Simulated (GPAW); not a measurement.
# Mg/Ag(100): work function by functional and basis, part 2 of 2

Aim: the work function of both faces of Mg/Ag(100), and its spread over functionals and bases.

GPAW 26.7.0; GPAW, PAW setups; slab in vacuum, relaxation (the session's first sound run).

So far, upper work function (eV): step 2 (relaxation, PBE, GPAW) 3.85; step 4 (self-consistent run: xc = "LDA") 3.99; step 5 (OptPBE vdW: xc = "optPBE-vdW", GPAW, PAW setups, GPAW) 3.95; step 6 (self-consistent run: xc = "RPBE") 3.78; step 7 (self-consistent run: xc = "vdW-DF2", GPAW, PAW setups, GPAW) 3.97.

**8. Self-consistent run: xc = "revPBE"**

The same geometry under revPBE, to see how far the functional moves the levels against the vacuum.

Input file run.py:

```python
import json
import numpy as np
from ase import Atoms
from gpaw import GPAW, PW

slab = Atoms(
    ['Ag', 'Ag', 'Ag', 'Ag', 'Mg'],
    positions=[
        [1.44603, 1.44603, 8.00000],
        [0.00000, 0.00000, 10.04500],
        [1.44603, 1.44603, 12.16175],
        [-0.00000, -0.00000, 14.29734],
        [1.44603, 1.44603, 16.35045]],
    cell=[[2.89207, 0.0, 0.0], [0.0, 2.89207, 0.0], [0.0, 0.0, 24.33409]],
    pbc=[True, True, False])

slab.calc = GPAW(mode=PW(400), xc='revPBE', kpts={'size': (11, 11, 1), 'gamma': True},
                 occupations={'name': 'fermi-dirac', 'width': 0.1}, nbands='200%',
                 convergence={'density': 1e-05}, maxiter=200,
                 poissonsolver={'dipolelayer': 'xy'},
                 symmetry={'tolerance': 1e-3}, txt='slab.txt')
result = {}
energy = slab.get_potential_energy()
fermi = slab.calc.get_fermi_level()
v = slab.calc.get_electrostatic_potential().mean((0, 1)) - fermi
n = slab.calc.get_pseudo_density().mean((0, 1))
L = slab.cell[2, 2]
z = np.arange(len(v)) * L / len(v)
low, high = slab.positions[:, 2].min(), slab.positions[:, 2].max()
below, above = np.interp([low - 5.8, high + 5.8], z, v)
slopes = [np.interp(x, z, np.gradient(v, z)) for x in (low - 5.8, high + 5.8)]
eps = np.array([[slab.calc.get_eigenvalues(k, s) for k in range(len(slab.calc.get_ibz_k_points()))]
                for s in range(slab.calc.get_number_of_spins())]) - fermi
top, bottom = eps[eps < 0].max(), eps[eps > 0].min()
dipole = slab.get_dipole_moment()[2]
print(f'energy {energy:.4f} eV, Fermi level {fermi:.4f} eV, dipole {dipole:.5f} e A')
print(f'potential 5.8 A off the faces, from the Fermi level: lower {below:.4f} eV, upper {above:.4f} eV')
print(f'slope of the potential there: lower {slopes[0]:.5f}, upper {slopes[1]:.5f} eV/A')
print(f'nearest levels on the mesh: {top:.4f} and {bottom:.4f} eV')
print('magnetic moment', round(slab.get_magnetic_moment(), 3))
result.update(energy=energy, fermi=fermi, dipole=dipole, below=below, above=above, slopes=slopes, edges=[top, bottom],
              z=z.tolist(), v=v.tolist(), n=n.tolist(), positions=slab.positions.tolist(),
              forces=slab.get_forces(apply_constraint=False).tolist(), moments=slab.get_magnetic_moments().tolist())
json.dump(result, open('result.json', 'w'))
```

Started as:

```sh
$ OMP_NUM_THREADS=1 OPENBLAS_NUM_THREADS=1 python run.py
```

Elapsed: 2.6 min, on 1 thread of Arm Neoverse V1, shared host; peak memory 0.28 GiB.

This step gave:

| Quantity | Value |
| --- | --- |
| dipole along the normal | 0.01457 e·Å |
| levels nearest the Fermi level on the mesh | -0.1054, 0.03321 eV from the Fermi level |
| upper work function | 3.786 eV |
| lower work function | 4.099 eV |

The electrostatic potential energy of an electron (without an applied field's), less the Fermi level, planar mean oscillates, so the rows of the table below give means over windows of 2.13 Å about each position, cut where the curve ends. Its maxima inside the range that stand out by 2 % of the span (Å: eV): 9.0: -0.896, 11.2: -0.464, 13.2: -0.448, 15.3: -1.41. Its minima: 8.0: -17.4, 10.0: -17.6, 12.2: -17.6, 14.3: -17.9, 16.3: -10.9.

Electrostatic potential energy of an electron (without an applied field's), less the Fermi level, planar mean against z; means over each step:

```csv
z (Å),"electrostatic potential energy of an electron (without an applied field's), less the Fermi level, planar mean (eV)"
1.06,4.09
3.19,4.10
5.32,3.98
7.46,-6.22
9.58,-8.24
11.71,-7.91
13.84,-8.07
15.97,-5.59
18.11,2.17
20.23,3.77
22.36,3.79
```

The upper face's work function is 3.786 eV, against 3.852 eV in the first plane-wave PBE run at this geometry.

**9. Real-space grid: mode = "fd"**

A real-space grid is a second complete basis, so it checks the plane-wave result.

run.py, as its differences from that of step 8:

```diff
@@ -3,3 +3,3 @@
 from ase import Atoms
-from gpaw import GPAW, PW
+from gpaw import GPAW
 
@@ -16,3 +16,3 @@
 
-slab.calc = GPAW(mode=PW(400), xc='revPBE', kpts={'size': (11, 11, 1), 'gamma': True},
+slab.calc = GPAW(mode='fd', h=0.18, xc='PBE', kpts={'size': (11, 11, 1), 'gamma': True},
                  occupations={'name': 'fermi-dirac', 'width': 0.1}, nbands='200%',
```

It took 15 min on 1 thread; peak memory 1.4 GiB.

This step gave:

```
dipole along the normal                    : 0.01950 e·Å
levels nearest the Fermi level on the mesh : -0.1082, 0.02852 eV from the Fermi level
upper work function                        : 3.851 eV
lower work function                        : 4.273 eV
```

The upper face's work function is 3.851 eV, against 3.852 eV in the first plane-wave PBE run at this geometry.

**10. Atomic orbitals: mode = "lcao"**

Atom-centred orbitals end a few angstrom from the surface, which tests how much the density's tail matters.

run.py, as its differences from that of step 9:

```diff
@@ -16,4 +16,4 @@
 
-slab.calc = GPAW(mode='fd', h=0.18, xc='PBE', kpts={'size': (11, 11, 1), 'gamma': True},
-                 occupations={'name': 'fermi-dirac', 'width': 0.1}, nbands='200%',
+slab.calc = GPAW(mode='lcao', basis='dzp', h=0.18, xc='PBE', kpts={'size': (11, 11, 1), 'gamma': True},
+                 occupations={'name': 'fermi-dirac', 'width': 0.1}, nbands='120%',
                  convergence={'density': 1e-05}, maxiter=200,
```

It took 17 min on 1 thread; peak memory 0.42 GiB.

Numbers from this step:

```yaml
dipole_along_the_normal: 0.01840 e·Å
levels_nearest_the_fermi_level_on_the_mesh: -0.1091, 0.03456 eV from the Fermi level
upper_work_function: 3.843 eV
lower_work_function: 4.242 eV
```

The electrostatic potential energy of an electron (without an applied field's), less the Fermi level, planar mean by z:

z (Å), electrostatic potential energy of an electron (without an applied field's), less the Fermi level, planar mean (eV) and a bar from the least value:
```
      0.0        4.0 ##############################
      0.5        4.2 ##############################
      1.0        4.2 ##############################
      1.5        4.2 ##############################
      2.0        4.2 ##############################
      2.5        4.2 ##############################
      3.0        4.2 ##############################
      3.5        4.2 ##############################
      4.0        4.2 ##############################
      4.5        4.2 ##############################
      5.0        4.2 ##############################
      5.5        4.2 ##############################
      6.0        4.0 ##############################
      6.5        3.4 #############################
      7.0        1.2 ##########################
      7.5       -7.2 ##############
      8.0      -17.3 
      8.5       -7.5 ##############
      9.0       -0.9 #######################
      9.5       -6.6 ###############
     10.0      -17.4 
     10.5       -8.7 ############
     11.0       -0.5 #######################
     11.5       -3.9 ###################
     12.0      -16.0 ##
     12.5      -11.9 ########
     13.0       -1.4 ######################
     13.5       -1.9 ######################
     14.0      -13.1 ######
     14.5      -15.6 ###
     15.0       -3.9 ###################
     15.5       -1.8 ######################
     16.0       -7.4 ##############
     16.5      -10.2 ##########
     17.0       -3.2 ####################
     17.5        1.0 #########################
     18.0        2.8 ############################
     18.5        3.5 #############################
     19.0        3.7 #############################
     19.5        3.8 #############################
     20.0        3.8 #############################
     20.5        3.8 #############################
     21.0        3.8 #############################
     21.5        3.8 #############################
     22.0        3.8 #############################
     22.5        3.8 #############################
     23.0        3.8 #############################
     23.5        3.8 #############################
     24.0        3.8 #############################
```

The upper face's work function is 3.843 eV, against 3.852 eV in the first plane-wave PBE run at this geometry.

**11. Cost and result by level**

Times are for 1 thread of Arm Neoverse V1, shared host. The series side by side:

```csv
no.,run,upper work function (eV),lower work function (eV),time,memory (GiB)
1,pw,3.852,4.276,2.5 min,0.28
2,LDA,3.989,4.696,2.5 min,0.28
3,optPBE vdW,3.955,4.460,2.9 min,0.41
4,RPBE,3.783,4.075,2.7 min,0.28
5,vdW DF2,3.972,4.683,3 min,0.41
6,revPBE,3.786,4.099,2.6 min,0.28
7,fd,3.851,4.273,15 min,1.4
8,lcao,3.843,4.242,17 min,0.42
```

**12. Side by side**

Results and costs are gathered.

This step: comparison of work functions, dipole and cost (GPAW 26.7.0).

Ladder, by row:

| step | code | work function, upper (eV) | work function, lower (eV) | dipole (e Å) | wall time (s) | peak memory (GiB) | threads |
| --- | --- | --- | --- | --- | --- | --- | --- |
| pw | GPAW | 3.852 | 4.276 | 0.0197 | 149.8 | 0.28 | 1 |
| LDA | GPAW | 3.989 | 4.696 | 0.0328 | 151.7 | 0.28 | 1 |
| optPBE-vdW | GPAW | 3.955 | 4.46 | 0.02344 | 173.9 | 0.41 | 1 |
| RPBE | GPAW | 3.783 | 4.075 | 0.01357 | 160.3 | 0.28 | 1 |
| vdW-DF2 | GPAW | 3.972 | 4.683 | 0.03299 | 178.8 | 0.41 | 1 |
| revPBE | GPAW | 3.786 | 4.099 | 0.01457 | 158.4 | 0.28 | 1 |
| fd | GPAW | 3.851 | 4.273 | 0.0195 | 927.7 | 1.39 | 1 |
| lcao | GPAW | 3.843 | 4.242 | 0.0184 | 1021 | 0.42 | 1 |

**13. A changed run**

One more run, with changed settings.

This step: GPAW, PAW setups; slab in vacuum (GPAW 26.7.0).

run.py, as its differences from that of step 10:

```diff
@@ -3,3 +3,3 @@
 from ase import Atoms
-from gpaw import GPAW
+from gpaw import GPAW, PW
 
@@ -16,5 +16,5 @@
 
-slab.calc = GPAW(mode='lcao', basis='dzp', h=0.18, xc='PBE', kpts={'size': (11, 11, 1), 'gamma': True},
-                 occupations={'name': 'fermi-dirac', 'width': 0.1}, nbands='120%',
-                 convergence={'density': 1e-05}, maxiter=200,
+slab.calc = GPAW(mode=PW(400), xc='PBE', kpts={'size': (1, 1, 1), 'gamma': True},
+                 occupations={'name': 'fermi-dirac', 'width': 0.1}, nbands='200%',
+                 convergence={'density': 1e-05}, maxiter=50,
                  poissonsolver={'dipolelayer': 'xy'},
```

The job ended after 13 s (1 thread; peak memory 0.17 GiB).

The run finished. A setting was moved off its sound value on purpose, so it serves as a test and not as the result.

The fault put into the input: one k-point (kpts = [1, 1]).

Side by side:

```csv
quantity,this run,sound run,difference
dipole along the normal (e·Å),0.021387,0.019701,0.00169
upper work function (eV),5.6942,3.8517,1.84
lower work function (eV),6.1548,4.2757,1.88
```

One result that differs is the upper work function, 5.69 eV against 3.85 eV.

**14. Results**

```json
{
  "work function, upper and lower face": "3.852 and 4.276 eV",
  "dipole along the normal": "0.0197 e Å"
}
```

In words: With plane waves and PBE the work function is 3.85 eV on the upper face and 4.28 eV on the lower. The two faces differ by 0.42 eV, the step that the slab's dipole makes (e p/(ε0 A) gives 0.43 eV), so the dipole layer is needed. Over the sound runs of the table the upper face's work function spans 3.783 (RPBE) to 3.989 eV (LDA). The cell of 8.36 Å² holds one Mg, started on one chosen site; other sites and coverages weren't tried. The in-plane lattice was kept as typed, which isn't the functional's own and leaves some strain; spin-orbit coupling and temperature are left out.

[Logs are printed without paths, hosts, clocks, repeated set-up lines and the standing remarks that a program may print on its own settings, such as how far it seeks lower states.]

[Hosts, paths, dates, database ids (printed as entryN), source tags and the programs' standing remarks are cut or masked in the printed files.]
